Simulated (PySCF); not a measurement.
Gas-phase reaction: 3 BCl2 + H = BH + 2 BCl3

Method: PySCF energies plus ideal-gas RRHO corrections (1 bar). The comparison is the NASA 1993 polynomial table, which mixes measured and estimated data. After a fit of one offset per element over all species, the range-separated, M06-2X, PBE0/def2-QZVP and CCSD(T)/def2-TZVPP enthalpies, where run, lie to one side of the table for BCl2 (+48 kJ/mol): a fault of the table's entry, another state or a shared error of the levels is possible; this was not checked at source. † marks an energy on the PBE0/def2-TZVP geometry and frequencies; other levels use their own. MP2 freezes the core. 6-31G* has spherical d functions here. Open shells (unrestricted): BCl2 (multiplicity 2), H (multiplicity 2); the rest are closed-shell singlets. For this reaction the table lies outside the span of B3LYP, CCSD(T), M06-2X, MP2, PBE0, r2SCAN, ωB97M-V, ωB97X-V in their largest bases here; which side is off was not settled. MP2 isn't extrapolated to the basis-set limit; its ΔH°(298 K) is -451.7 kJ in def2-SVP and -470.2 kJ in def2-TZVPP. The harmonic model lacks anharmonicity and excited electronic states, which grow with temperature; levels with a mode under 35 cm⁻¹ are left out. The table's entry may be an old estimate for BCl2, BH (not checked at source).

```
level              ΔH°(298 K), kJ  minus table  ΔG°(2500 K), kJ
-----------------  --------------  -----------  ---------------
table                      -342.8            -            115.9
HF/6-31G*                  -323.1         19.7            118.0
M06-2X/def2-TZVP†          -458.4       -115.6            -25.7
MP2/def2-SVP†              -451.7       -108.9            -19.0
MP2/def2-TZVPP†            -470.2       -127.4            -37.5
PBE/def2-SVP               -420.6        -77.8              9.9
PBE/def2-TZVP†             -411.1        -68.3             21.7
PBE0/def2-SVP†             -431.0        -88.2              1.7
PBE0/def2-TZVP             -421.7        -78.9             11.0
LDA/def2-TZVP†             -469.2       -126.4            -36.5
```
